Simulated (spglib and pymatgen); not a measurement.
Space group P4/mbm (No. 127); a = 7.5753 Å, b = 7.5753 Å, c = 3.5407 Å, α = 90.00°, β = 90.00°, γ = 90.00°

```csv
atom,site,symmetry,x,y,z
Ce,4h,m.2m,0.3318,0.1682,0.5000
Mg,2a,4/m..,0.0000,0.0000,0.0000
Ni,4g,m.2m,0.1282,0.3718,0.0000
```

**Question.** How many optical modes are there at Γ, of which symmetry, and which show in IR and Raman spectra?

**Answer.** Point group 4/mmm, 10 atoms in the primitive cell, 30 modes. Γ = 2A1g + 2A2g + 2B1g + 2B2g + 2Eg + A1u + 3A2u + 2B1u + 6Eu. Acoustic: A2u + Eu. IR active: 2A2u + 5Eu. Raman active: 2A1g + 2B1g + 2B2g + 2Eg. Silent: 2A2g + A1u + 2B1u. (Labels as in phonopy's character tables, standard setting.)

The structure is the DFT-relaxed one (GGA, GGA+U or r2SCAN) of Materials Project entry mp-19910. Analysis: spglib and pymatgen, 0.01 Å.
